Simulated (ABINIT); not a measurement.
An input for ABINIT 10.8.3 (BaO (Fm-3m)):

```
acell 3*1.0 Angstrom
rprim 
  -0.000000000000 2.750000000000 2.750000000000
  2.750000000000 -0.000000000000 2.750000000000
  2.750000000000 2.750000000000 -0.000000000000
ntypat 2
znucl 56 8
natom 2
typat 1 2
xred 
  0.000000000000 0.000000000000 0.000000000000
  0.500000000000 0.500000000000 0.500000000000
pp_dirpath "pseudos"
pseudos "Ba.upf, O.upf"
ecut 36
ngkpt 6 6 6
nshiftk 1
shiftk 0 0 0
kptopt 1
chksymbreak 0
irdden 1
istwfk *1
nband 189
prtvol 0
optdriver 6
gwr_task "HDIAGO"
paral_kgb 0
occopt 1
indata_prefix "in"
outdata_prefix "out"
tmpdata_prefix "tmp"
```

The database entry behind the starting cell differs from later determinations by our own check (about 0.7 % short), so it need not match the best structure at ambient conditions.

```sh
OMP_NUM_THREADS=1 mpirun -n 8 abinit run.abi > log
```

How long will it take on 8 MPI ranks of Intel Xeon Platinum 8488C (Sapphire Rapids), shared host, and how much memory?

It took 34 s; on shared hardware allow 17 s to 68 s. Peak host memory was 4.2 GiB.

[Paths, hosts, dates, memory and timing lines, banners, echoed tables and standing remarks are left out of the program output.]

[Logs are printed without paths, hosts, clocks, repeated set-up lines and the standing remarks that a program may print on its own settings, such as how far it seeks lower states.]

[Runs of the session that timed out or met a known fault of the program may be left out.]

[Hosts, paths, dates, database ids (printed as entryN), source tags and the programs' standing remarks are cut or masked in the printed files.]

[G0W0 gaps are taken among the corrected bands and points alone; a level outside them can change the order at an edge.]

[Where the unnamed code stands beside ABINIT at settings called matched, ABINIT's density can come from a denser mesh and the files from another edition; pairs whose starting gaps differed by over 0.03 eV were left out, so agreement reads better than it is.]
